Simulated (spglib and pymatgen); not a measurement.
Space group Pnma (No. 62); a = 10.916 Å, b = 6.246 Å, c = 4.999 Å, α = β = γ = 90.00°

| atom | site | symmetry | x | y | z |
|---|---|---|---|---|---|
| Li | 4a | -1 | 0.0000 | 0.0000 | 0.0000 |
| Mn | 4c | .m. | 0.2234 | 0.7500 | 0.4898 |
| As | 4c | .m. | 0.0909 | 0.2500 | 0.4290 |
| O | 4c | .m. | 0.0935 | 0.2500 | 0.7710 |
| O | 4c | .m. | 0.4473 | 0.2500 | 0.2150 |
| O | 8d | 1 | 0.1655 | 0.0354 | 0.2782 |

The cell is strained by +2 % along [110]; perpendicular directions and fractional coordinates are kept.

Give the symmetry of the changed crystal and its independent sites.

Monoclinic, point group 2/m (order 4, from 8), Pearson symbol mP28. (No energy is implied.) Sites in one of the equivalent settings:

Space group P2₁/c (No. 14); a = 6.2774 Å, b = 4.9993 Å, c = 11.0808 Å, α = γ = 90.00°, β = 90.98°

```
atom  site  symmetry       x       y       z
----  ----  --------  ------  ------  ------
Li      2a        -1  0.0000  0.0000  0.0000
Li      2b        -1  0.5000  0.5000  0.5000
Mn      4e         1  0.2500  0.4898  0.2234
As      4e         1  0.7500  0.4290  0.0909
O       4e         1  0.2500  0.2710  0.4065
O       4e         1  0.2500  0.7150  0.0527
O       4e         1  0.5354  0.2782  0.1655
O       4e         1  0.0354  0.7782  0.3345
```

Structure: Materials Project mp-20052, relaxed with DFT. By spglib and pymatgen, symprec 0.01 Å.
